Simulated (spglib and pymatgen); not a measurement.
Space group Pm-3m (No. 221); a = b = c = 3.915 Å, α = β = γ = 90.00°

| atom | site | symmetry | x | y | z |
|---|---|---|---|---|---|
| Ta | 1a | m-3m | 0.0000 | 0.0000 | 0.0000 |
| Os | 3c | 4/mm.m | 0.0000 | 0.5000 | 0.5000 |

Task: How many optical modes are there at Γ, of which symmetry, and which show in IR and Raman spectra?

Result: Point group m-3m, 4 atoms in the primitive cell, 12 modes. Γ = 3T1u + T2u. Acoustic: T1u. IR active: 2T1u. Raman active: none. Silent: T2u. (Labels as in phonopy's character tables, standard setting.)

Coordinates from mp-1187243 of the Materials Project (computed, not measured). Analysis: spglib and pymatgen, 0.01 Å.
